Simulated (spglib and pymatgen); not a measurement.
Space group P6/mmm (No. 191); a = 7.809 Å, b = 7.809 Å, c = 3.879 Å, α = 90.00°, β = 90.00°, γ = 120.00°

```json
[
 {"atom": "Eu", "site": "1a", "symmetry": "6/mmm", "x": "0.0000", "y": "0.0000", "z": "0.0000"},
 {"atom": "Al", "site": "6m", "symmetry": "mm2", "x": "0.4283", "y": "0.2141", "z": "0.5000"},
 {"atom": "Al", "site": "3f", "symmetry": "mmm", "x": "0.0000", "y": "0.5000", "z": "0.0000"},
 {"atom": "Co", "site": "2c", "symmetry": "-6m2", "x": "0.3333", "y": "0.6667", "z": "0.0000"}
]
```

All Al atoms are moved by 0.15 Å along [100], the rest is kept.

Question: What space group results, and how do the sites split?

Answer: Orthorhombic, point group mm2 (order 4, from 24), Pearson symbol oS24. (No energy is implied.) Sites in one of the equivalent settings:

Space group Amm2 (No. 38); a = 3.8787 Å, b = 13.5256 Å, c = 7.8090 Å, α = β = γ = 90.00°

```tsv
atom	site	symmetry	x	y	z
Eu	2a	mm2	0.0000	0.0000	0.0000
Al	4e	m..	0.5000	0.2142	0.0192
Al	4e	m..	0.5000	0.1071	0.3404
Al	4e	m..	0.5000	0.3929	0.1980
Al	2a	mm2	0.0000	0.0000	0.5192
Al	4d	m..	0.0000	0.2500	0.2692
Co	4d	m..	0.0000	0.3333	0.0000
```

Coordinates from mp-21407 of the Materials Project (computed, not measured). Worked out with spglib and pymatgen to 0.01 Å.
